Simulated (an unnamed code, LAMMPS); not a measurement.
# Na in place of Li at several sites of glassy 67SiO2-13Li2O-10Na2O-10SrO (mol %) (113 atoms), part 2 of 3

Aim: make Na in place of Li at several sites of glassy 67SiO2-13Li2O-10Na2O-10SrO (mol %) (113 atoms), relax each, and compare their energies.

unnamed code; Kohn-Sham DFT, PBE, PAW (set soft_2), plane waves.

The cell: 26 Si, 10 Li, 8 Na, 4 Sr and 65 O. The quench rate of 25 K/ps is many orders above laboratory rates. The network of bonds at the start is that of the classical potential that made the cell. The Brillouin zone is sampled at Γ only, in a cell whose shortest periodic width is 11 Å.

So far. Step 2 (Single point at the start): The r.m.s. force at the start is 1.4 eV/Å. Step 3 (Relaxation): The relaxation converged after 38 steps, 12.1 eV below its start, with a largest force component of 0.038 eV/Å.

### 4. Single point at the relaxed geometry

One more single point at the end of the walk gives the fuller output and checks the residual forces.

input.yaml

```yaml
crystal:
  lattice:
    - [11.47424, 0.0, 0.0]
    - [0.0, 11.47424, 0.0]
    - [0.0, 0.0, 11.47424]
  atoms:
    - { symbol: Si, position: [0.20972, 0.47038, 0.11513] }
    - { symbol: Si, position: [0.7584, 0.7677, 0.48398] }
    - { symbol: Si, position: [0.05549, 0.26099, 0.81723] }
    - { symbol: Si, position: [0.15515, 0.85038, 0.33485] }
    - { symbol: Si, position: [0.29507, 0.35454, 0.70801] }
    - { symbol: Si, position: [0.81957, 0.53549, 0.18357] }
    [... 101 atom lines left out ...]
    - { symbol: O, position: [0.29801, 0.57926, 0.11983] }
    - { symbol: O, position: [0.70709, 0.63592, 0.473] }
    - { symbol: O, position: [0.72185, 0.88101, 0.82526] }
    - { symbol: O, position: [0.59563, 0.04093, 0.94037] }
    - { symbol: O, position: [0.99478, 0.81056, 0.02086] }
    - { symbol: O, position: [0.40942, 0.80907, 0.90185] }
kpoints:
  mp_grid: { grid: [1, 1, 1] }
hamiltonian:
  xc: pbe
scf:
  occupations: { method: fermi_dirac, width: 0.025 }
output:
  forces: true
  stress: true
  populations: true
  dos:
    method: { smearing: { sigma: 0.1 } }
    de: 0.1
    projected: { site_lists: { Li: [Li], Na: [Na], O: [O], Si: [Si], Sr: [Sr] } }
  eigenvalues: true
  write_density: true
  write_potential: true
  volumetric_format: npy
```

Launch:

```bash
$ dft run input.yaml --threads 4 --pin off --max-ram 8192MiB --backend cpu --events-out ev --progress --plain --runs-dir out
```

Numbers of over 12 decimals in the logs are rounded to 6 here.

The program printed:

```text
[...]
Crystal: 113 atoms, lattice volume = 1510.678 Å³
Basis set: ecut = 420 eV, 29423 PW (Γ), exchange–correlation on 160×160×160 points (8 copies of the dense FFT grid, shifted against one another)
Bands: 431, of which v1, the nominal top of the filled ones, is band 318 counted from 1 (317 counted from 0)
Symmetry: 1 space group operations
[...]
k-points: 1
[...]
SCF iter   1: F=—  HF=-81661.263993 eV  |F-HF|=—  |Δ(HF+E_count)|=         —  Δρ=1.70e-3  dr2=5.64e-2  ethr=1.77e-3  ⟨swp⟩=7.0  Hψ=1892  notcnv=0  defer=104
[...]
SCF iter   9: F=-81661.289417 eV  HF=-81661.289417 eV  |F-HF|=3.29e-9  |Δ(HF+E_count)|=   5.47e-8  Δρ=1.76e-6  dr2=4.36e-8  ethr=1.57e-11  ⟨swp⟩=22.0  Hψ=3771  notcnv=0
SCF 1 converged in 9 iterations: F = -81661.289417 eV  dr2 = 4.36e-8
[...]
WARN: The input density's exchange-correlation potential varies sharply where the density is thin. Do not read a vacuum level from v_tot or v_xc, or from such a field of the output density. On a cell that repeats whose density bears no net charge and no dipole along the vacuum's axis use v_es (v_loc + v_h of the components); [...]
SCF converged after 9 iterations
Free energy (F): -81661.289417 eV
[...]
Internal energy: -81661.289417 eV  (E = F + TS)
E sigma→0 (E₀):  -81661.289417 eV
Fermi energy:    5.427979 eV
[...]
--- Forces (eV/Å), atoms counted from 1 ---
  atom   1  Si    -0.00293136     0.00454581     0.00613821
  atom   2  Si     0.00319705    -0.00316248    -0.00833153
  atom   3  Si    -0.00672161     0.00355696     0.01205833
  atom   4  Si     0.01002474    -0.02083483     0.01770023
  atom   5  Si    -0.00121375     0.00128514    -0.00713515
  atom   6  Si     0.01265869    -0.01149131    -0.00592247
  atom   7  Si     0.00149640    -0.00046308    -0.00097841
  atom   8  Si    -0.00696917    -0.00192304     0.00728599
  atom   9  Si     0.01491554    -0.02350874    -0.02483719
  atom  10  Si    -0.00737047     0.00606025     0.00343513
  atom  11  Si    -0.01118902     0.00749140     0.00983947
  atom  12  Si    -0.00671323     0.01015842     0.00411659
  atom  13  Si    -0.00100341    -0.01071688    -0.00783779
  atom  14  Si    -0.00878144     0.01326440     0.00762652
[...]
atom 112  O     -0.00103877     0.00897931    -0.01423004
  atom 113  O      0.01013575    -0.00680932    -0.00794811
  max |Σ_I F_I| component: 1.38e-4 eV/Å
--- Stress (GPa, compression-positive) ---
        0.386240       0.076957      -0.535509
        0.076959      -0.296010       0.393058
       -0.535508       0.393060       0.843817
  P = ⅓ Tr σ = 0.3113 GPa (3.113 kbar)
--- Band table (eV) ---
[...]
--- Löwdin populations: 113 sites ---
  site symbol       q [e]
     0     Si      2.3425
     1     Si      2.2674
     2     Si      2.4065
[...]
112      O      6.9874
  spilling = 0.011716 (of n_electrons = 636.000000)
```

Run time: 35 s. Hardware: 4 threads of Intel Xeon at 2.70GHz, shared host; peak memory 2.2 GiB; 2 min of CPU time.

The program notes that the exchange-correlation potential is rough where the density is thin.

Numbers from this run:

| Quantity | Value |
| --- | --- |
| free energy | -81661.2894 eV |
| free energy per atom | -722.6663 eV/atom |
| SCF cycles | 9 |
| pressure | 0.3113 GPa |
| r.m.s. force component | 0.00682 eV/Å |
| longest force | 0.04412 eV/Å |
| Fermi energy | 5.428 eV |
| gap (highest filled to lowest empty level) | 3.828 eV |
| spilling of the projection | 0.01172 |

Löwdin charges by element and coordination (they lack the spilled electrons, 0.066 e an atom on average):

```csv
element,coordination,atoms,mean charge (e),spread,least,most
Li,all,10,0.782,0.0102,0.764,0.801
Li,3,3,0.786,0.0034,0.782,0.790
Li,4,7,0.780,0.0115,0.764,0.801
Na,all,8,0.807,0.0105,0.794,0.827
Na,3,1,0.827,0,0.827,0.827
Na,4,1,0.804,0,0.804,0.804
Na,5,4,0.808,0.007,0.797,0.817
Na,6,2,0.796,0.002,0.794,0.798
O,all,65,-0.883,0.0926,-1.04,-0.787
O,2,17,-0.797,0.0073,-0.812,-0.787
O,3,28,-0.869,0.0798,-1.00,-0.788
O,4,17,-0.969,0.0636,-1.04,-0.827
O,5,3,-1.02,0.0057,-1.02,-1.01
Si,all,26,1.67,0.0487,1.59,1.76
Sr,all,4,1.80,0.0095,1.79,1.82
Sr,5,3,1.81,0.008,1.80,1.82
Sr,6,1,1.79,0,1.79,1.79
```

Density of states as counts of states in windows of 1 eV (from the Fermi level), total and the larger projections:

```csv
from (eV),to (eV),total,O p,Si p
-10,-9,17.4,12.3,2.1
-9,-8,24.4,18.4,4.5
-8,-7,16.1,12.4,2.9
-7,-6,42.8,34.0,4.5
-6,-5,66.1,56.6,4.3
-5,-4,75.8,69.5,2.3
-4,-3,70.9,66.7,1.5
-3,-2,52.2,49.7,0.9
-2,-1,2.4,2.3,0.0
-1,1,0.0,0.0,0.0
1,2,1.9,0.0,0.0
2,3,1.1,0.1,0.1
3,4,12.6,1.2,1.2
4,5,26.3,2.2,4.7
```

Between -26 and -10 eV lie 224 more states.

The stored curve holds about 592 of the 636 electrons; the rest, give or take the few that broadening carries across the Fermi level, lie in deeper levels below its range.

The levels nearest the highest filled one (over half full), pooled over k-points and spins:

```csv
level less the highest filled one (eV),occupation
-0.342,2
-0.313,2
-0.270,2
-0.239,2
-0.0748,2
0,2
3.83,0
4.94,0
5.38,0
5.45,0
5.50,0
5.6,0
```

Valence density in the bc plane at fractional x = 0.445, with atoms of Si and Na and Sr and O within 0.2 Å of it. It is the smooth field of the valence electrons, not physical close to the nuclei.

Ten steps, logarithmic in the rise over the least value, from '0' (0 e/Å³) to '9' (12 e/Å³), each cell a mean:
```
21123454310015896101111123321012
23322211000015895111222346652101
34432000000112442112222356753101
23321000013432100112321244432101
12210000136764200123332222212442
10000000136875200012222211116996
10000000124553100000111111016997
00000000012221111000000000002552
00000000110111111100000000000000
00000000100000111100000000011110
11100000000000014311233211123331
22211000000000013213576421234432
22221000356310000014788631122332
12221001699720000013576421011222
32111001589510001122232210001344
52100000133100013454310000013677
52000000122211125666520000013687
31000001256642135666521111113455
10000001468863124565312344322232
21000012357752101222112465432233
53100122234321000000002355322456
75212454321100000000001122112578
64324787521000000000000000001467
43235787520001331000000001101234
```
Columns run along b (11.5 Å), rows up along c (11.5 Å). Atoms in or near the plane, at fractional coordinates: Si at (0.06, 0.97), Si at (0.00, 0.44), Na at (0.31, 0.42), Na at (0.93, 0.74), Sr at (0.57, 0.28), O at (0.20, 0.03), O at (0.33, 0.22), O at (0.98, 0.09), O at (0.67, 0.47).

Electrostatic potential energy in the bc plane at fractional x = 0.445, with atoms of Si and Na and Sr and O within 0.2 Å of it. With pseudopotentials it is smooth inside the atoms' cores, unlike the true potential.

Ten even steps from '0' (-51 eV) to '9' (10 eV), each cell a mean:
```
40015778999986115899999999999998
63247999999986116899877885589998
88789999999998778998731354379999
99999999999899999998510157899999
99999999995348999998742478998778
89999999994137999999988889985105
89999999998678999999999999985004
99999999999889999999999999998668
99999999999999999999999999999999
99999999999999998999999999999999
89999999999999986789999999999999
67899999999999986789645789998886
02689999865789998998401689999851
01589998500489999999745899999840
35789998621689999888999999999864
78999999888899987445799999999633
79999999999999973000489999998422
99999999975589972000389999998767
99999999840169986213689988987678
99999998863489998878899856886578
69999988788999999999999977987754
27999877788999999999999999999720
46778313799999999999999999999852
52136312799998778999999999999997
```
Columns run along b (11.5 Å; values clipped at the 3rd and 97th percentile), rows up along c (11.5 Å). Atoms in or near the plane, at fractional coordinates: Si at (0.06, 0.97), Si at (0.00, 0.44), Na at (0.31, 0.42), Na at (0.93, 0.74), Sr at (0.57, 0.28), O at (0.20, 0.03), O at (0.33, 0.22), O at (0.98, 0.09), O at (0.67, 0.47).

The highest filled and lowest empty levels differ by 3.83 eV (at Γ alone); a semilocal functional tends to put such gaps too low. In a disordered cell it changes from sample to sample, and tail or defect levels can set it. Mean Löwdin charges: Li +0.78, Na +0.81, O -0.88, Si +1.67, Sr +1.80 e (they miss 1.2 % of the electrons, so they add up to more than the cell's charge).

### 5. Na on a site of Li, site Li32

The site has 3 bonded neighbours (O3) at 1.86 Å on average, by cutoffs that count no bonds between two metal atoms or like ions. The change is made in the relaxed cell and the atoms are relaxed again, with spin allowed.

input.yaml

```yaml
crystal:
  lattice:
    - [11.47424, 0.0, 0.0]
    - [0.0, 11.47424, 0.0]
    - [0.0, 0.0, 11.47424]
  atoms:
    [... atom lines 1 to 28 left out ...]
    - { symbol: Li, position: [0.5605, 0.6409, 0.58099] }
    - { symbol: Li, position: [0.80254, 0.27023, 0.82436] }
    - { symbol: Li, position: [0.59982, 0.6729, 0.07542] }
    - { symbol: Na, position: [0.22649, 0.09397, 0.91507], spin: 0.6 }
    - { symbol: Li, position: [0.73169, 0.50685, 0.67549] }
    - { symbol: Li, position: [0.7129, 0.53861, 0.88833] }
    - { symbol: Li, position: [0.93701, 0.39573, 0.43269] }
    [... atom lines 36 to 113 left out ...]
magnetization:
  spin_polarized: true
kpoints:
  mp_grid: { grid: [1, 1, 1] }
hamiltonian:
  xc: pbe
scf:
  occupations: { method: fermi_dirac, width: 0.025 }
  lower_state_search: "off"
output:
  forces: true
  eigenvalues: true
relax:
  f_tol: 0.05
  max_steps: 90
```

The program printed:

```text
[...]
Crystal: 113 atoms, lattice volume = 1510.678 Å³
Basis set: ecut = 420 eV, 29423 PW (Γ), exchange–correlation on 160×160×160 points (8 copies of the dense FFT grid, shifted against one another)
Bands: 436, of which v1, the nominal top of the filled ones, is band 321 counted from 1 (320 counted from 0)
Symmetry: 1 space group operations
[...]
k-points: 1
[...]
Starting moments: Σ|m| = 2.4 μB on 4 of 113 sites
[...]
SCF iter   1: F=—  HF=-83011.741812 eV  |F-HF|=—  |Δ(HF+E_count)|=         —  Δρ=5.25e-2 (↑4.71e-2 ↓5.25e-2)  dr2=2.00e2  dr2_m=1.42e0  M=0.000 μB ∫|m|=0.363 μB  β_m=0.30  ethr=3.10e-3  ⟨swp⟩=9.0  Hψ=4549  notcnv=0  defer=118
[...]
spin=Collinear: Resta preconditioning applied to the charge; magnetization (m = ρ↑ − ρ↓) channel mixes plain (no charge-response kernel on spin).
SCF iter   2: F=—  HF=-82967.552249 eV  |F-HF|=—  |Δ(HF+E_count)|=    4.42e1  Δρ=2.91e-2 (↑2.62e-2 ↓2.91e-2)  dr2=7.62e1  dr2_m=7.17e-1  M=0.000 μB ∫|m|=0.295 μB  β_m=0.30  ethr=3.10e-3  ⟨swp⟩=3.0  Hψ=1650  notcnv=0  defer=214
[...]
SCF iter   7: F=—  HF=-82940.587504 eV  |F-HF|=—  |Δ(HF+E_count)|=   2.61e-2  Δρ=1.57e-3 (↑1.57e-3 ↓1.56e-3)  dr2=1.15e-2  dr2_m=3.04e-2  M=0.000 μB ∫|m|=0.095 μB  β_m=0.30  ethr=9.63e-6  ⟨swp⟩=2.5  Hψ=1317  notcnv=0  defer=214
[...]
spin-set hold released at iteration 7 (site moments contracting): the magnetisation degrees of freedom join the quasi-Newton model from the next iteration; the mixer history was flushed
SCF iter   8: F=—  HF=-82940.595733 eV  |F-HF|=—  |Δ(HF+E_count)|=   8.23e-3  Δρ=1.16e-3 (↑1.15e-3 ↓1.16e-3)  dr2=6.48e-3  dr2_m=1.68e-2  M=0.000 μB ∫|m|=0.075 μB  β_m=0.65  ethr=1.79e-6  ⟨swp⟩=2.0  Hψ=1188  notcnv=0  defer=214
[...]
SCF iter  12: F=-82940.610165 eV  HF=-82940.610167 eV  |F-HF|=1.44e-6  |Δ(HF+E_count)|=   2.18e-5  Δρ=9.92e-6 (↑9.92e-6 ↓9.32e-6)  dr2=5.57e-6  dr2_m=9.69e-8  M=0.000 μB ∫|m|=0.000 μB  ethr=6.02e-9  ⟨swp⟩=18.0  Hψ=5695  notcnv=0
WARN: the starting moments were not kept: the SCF closed with an absolute magnetisation of 3.7e-4 μB, where they sum to 2.4 μB in size (4 sites). That is at most 0.1 of that sum. Measured as dr2_m measures the in/out step, that magnetisation stands 1.7e-8 eV from none, [...]
SCF 1 converged in 12 iterations: F = -82940.610165 eV  dr2 = 5.57e-6
[...]
relax step   1: F+E_penalty+E_count = -82940.61016519 eV  Δ(F+E_penalty+E_count) = +0.000e0 eV  max|allowed force component| = 3.741e0 eV/Å  Δτ_max = 0.0000 Å  (12 SCF iters, dr2 threshold 6.25e-5 eV, accepted)
[... from here on, the SCF cycles and remarks between the steps are left out ...]
relax step   2: F+E_penalty+E_count = -82941.28326811 eV  Δ(F+E_penalty+E_count) = -6.731e-1 eV  max|allowed force component| = 2.133e0 eV/Å  Δτ_max = 0.0854 Å  (5 SCF iters, dr2 threshold 1.00e-4 eV, accepted)
relax step   3: F+E_penalty+E_count = -82941.83454674 eV  Δ(F+E_penalty+E_count) = -5.513e-1 eV  max|allowed force component| = 9.511e-1 eV/Å  Δτ_max = 0.1930 Å  (6 SCF iters, dr2 threshold 1.00e-4 eV, accepted)
relax step   4: F+E_penalty+E_count = -82942.00104177 eV  Δ(F+E_penalty+E_count) = -1.665e-1 eV  max|allowed force component| = 7.215e-1 eV/Å  Δτ_max = 0.2000 Å  (6 SCF iters, dr2 threshold 1.00e-4 eV, accepted)
relax step   5: F+E_penalty+E_count = -82942.12740335 eV  Δ(F+E_penalty+E_count) = -1.264e-1 eV  max|allowed force component| = 2.938e-1 eV/Å  Δτ_max = 0.1946 Å  (6 SCF iters, dr2 threshold 1.00e-4 eV, accepted)
relax step   6: F+E_penalty+E_count = -82942.19030216 eV  Δ(F+E_penalty+E_count) = -6.290e-2 eV  max|allowed force component| = 2.035e-1 eV/Å  Δτ_max = 0.2000 Å  (7 SCF iters, dr2 threshold 1.43e-5 eV, accepted)
relax step   7: F+E_penalty+E_count = -82942.21396208 eV  Δ(F+E_penalty+E_count) = -2.366e-2 eV  max|allowed force component| = 1.348e-1 eV/Å  Δτ_max = 0.1385 Å  (7 SCF iters, dr2 threshold 6.87e-6 eV, accepted)
relax step   8: F+E_penalty+E_count = -82942.22735213 eV  Δ(F+E_penalty+E_count) = -1.339e-2 eV  max|allowed force component| = 1.403e-1 eV/Å  Δτ_max = 0.0809 Å  (6 SCF iters, dr2 threshold 7.98e-6 eV, accepted)
relax step   9: F+E_penalty+E_count = -82942.23691938 eV  Δ(F+E_penalty+E_count) = -9.567e-3 eV  max|allowed force component| = 9.121e-2 eV/Å  Δτ_max = 0.0521 Å  (6 SCF iters, dr2 threshold 8.64e-6 eV, accepted)
relax step  10: F+E_penalty+E_count = -82942.24179179 eV  Δ(F+E_penalty+E_count) = -4.872e-3 eV  max|allowed force component| = 1.383e-1 eV/Å  Δτ_max = 0.1287 Å  (7 SCF iters, dr2 threshold 3.52e-6 eV, accepted)
relax step  11: F+E_penalty+E_count = -82942.24921462 eV  Δ(F+E_penalty+E_count) = -7.423e-3 eV  max|allowed force component| = 6.726e-2 eV/Å  Δτ_max = 0.0239 Å  (5 SCF iters, dr2 threshold 8.08e-6 eV, accepted)
relax step  12: F+E_penalty+E_count = -82942.25192164 eV  Δ(F+E_penalty+E_count) = -2.707e-3 eV  max|allowed force component| = 5.755e-2 eV/Å  Δτ_max = 0.1030 Å  (9 SCF iters, accepted)
relax step  13: F+E_penalty+E_count = -82942.25477111 eV  Δ(F+E_penalty+E_count) = -2.849e-3 eV  max|allowed force component| = 2.589e-2 eV/Å  Δτ_max = 0.0240 Å  (7 SCF iters, accepted)
SCF converged after 7 iterations
Magnetization: 0.0000 μB (321.0000 up, 321.0000 down)
Absolute magnetization: 0.0000 μB (∫|ρ↑−ρ↓|, with the PAW one-centre terms)
[...]
Per-site moments (μB) at R_I (Å): [(-6.475343236639642e-10, 0.663283), (-4.964001946191792e-10, 0.667239), (-2.8058738210744977e-9, 0.663718), (-6.869682167774502e-10, 0.660673), (1.560323566501394e-10, [...]
Free energy (F): -82942.254771 eV
[...]
Internal energy: -82942.254771 eV  (E = F + TS)
E sigma→0 (E₀):  -82942.254771 eV
Fermi energy:    5.550412 eV
[...]
--- Forces (eV/Å), atoms counted from 1 ---
  atom   1  Si    -0.00238454    -0.00945790    -0.00283724
  atom   2  Si    -0.00121574     0.00065364    -0.00416358
  atom   3  Si     0.01009099    -0.00571842     0.00638292
  atom   4  Si    -0.01129412     0.00045095     0.00738354
  atom   5  Si     0.00340397     0.00071870    -0.00045309
  atom   6  Si     0.01143299    -0.00795151     0.01232115
  atom   7  Si     0.00414826     0.00645829    -0.00555116
  atom   8  Si    -0.02207021     0.00150746    -0.01038086
  atom   9  Si     0.00856022     0.00984074    -0.00233179
  atom  10  Si     0.00223986    -0.00591408    -0.00962365
  atom  11  Si    -0.00205323     0.01287699    -0.00123714
  atom  12  Si    -0.00580770     0.00035519     0.00138736
  atom  13  Si     0.01481041     0.01278715     0.00429300
  atom  14  Si     0.01194121     0.00085894    -0.00830712
[...]
atom 112  O     -0.00589932     0.00091771     0.00167438
  atom 113  O      0.00236711    -0.00046369    -0.00550281
  max |Σ_I F_I| component: 8.44e-5 eV/Å
--- Band table (eV) ---
[...]
--- Relaxed structure (13 steps of the walk, 13 accepted, 0 SCFs on fresh bases) ---
  F+E_penalty+E_count = -82942.25477111 eV   max|allowed force component| = 2.589e-2 eV/Å
  atoms:
    - { symbol: Si, position: [0.211092, 0.466544, 0.115612] }
    - { symbol: Si, position: [0.761369, 0.768548, 0.486182] }
    - { symbol: Si, position: [0.044609, 0.266365, 0.811637] }
    - { symbol: Si, position: [0.155309, 0.848238, 0.333309] }
[...]
- { symbol: O, position: [0.409696, 0.807477, 0.901052] }
```

Wall time 9.4 min (4 threads); peak memory 3.6 GiB; 35 min of CPU time.

The program notes that starting moments were not kept.

The relaxation converged after 13 steps, 1.64 eV below its start, with a largest force component of 0.026 eV/Å.

A closer look about the Na atom, after relaxation: 13 atoms, nearest first, numbered in the order of the input, with positions taken from that point.

| atom | x | y | z | distance (Å) | bonds |
| --- | --- | --- | --- | --- | --- |
| Na32 | 0.00 | 0.00 | 0.00 | 0.00 | 7 |
| O107 | 1.51 | -1.45 | -0.78 | 2.24 | 4 |
| O52 | -2.00 | -0.52 | -1.13 | 2.35 | 5 |
| O81 | -0.74 | 1.76 | -1.55 | 2.46 | 4 |
| O71 | -0.61 | -2.07 | 1.22 | 2.48 | 4 |
| O49 | 2.26 | 0.20 | 1.12 | 2.53 | 3 |
| O73 | 0.42 | 2.03 | 1.50 | 2.55 | 4 |
| Si3 | -2.29 | 1.06 | -1.32 | 2.84 | 4 |
| Si8 | 2.46 | -1.34 | 0.49 | 2.85 | 4 |
| Si25 | 1.42 | 0.93 | 2.34 | 2.89 | 4 |
| O79 | 0.38 | -0.17 | 2.95 | 2.98 | 3 |
| Na43 | -0.52 | -2.11 | -2.05 | 2.99 | 4 |
| Si11 | -0.74 | -1.37 | 2.67 | 3.09 | 4 |

The column of bonds counts only the pairs O-Si within 2.12 Å, O-Li within 2.48 Å, O-Na within 3.02 Å, O-Sr within 3.05 Å; other neighbours, such as metal atoms beside each other in a compound, aren't counted, and periodic images can show an atom twice.

The largest move is 0.95 Å, by Na32.

### 6. Na on a site of Li, site Li34

The site has 4 bonded neighbours (O4) at 2.13 Å on average. 

Input and log are left out; they have the form of those shown for this kind of step.

Elapsed: 5.8 min, on 4 threads of Intel Xeon at 2.70GHz, shared host; peak memory 3.6 GiB; 22 min of CPU time.

The relaxation converged after 7 steps, 0.487 eV below its start, with a largest force component of 0.048 eV/Å.

(Continued in part 3 of 3.)

[Logs are printed without paths, hosts, clocks, repeated set-up lines and the standing remarks that a program may print on its own settings, such as how far it seeks lower states.]

[Hosts, paths, dates, database ids (printed as entryN), source tags and the programs' standing remarks are cut or masked in the printed files.]
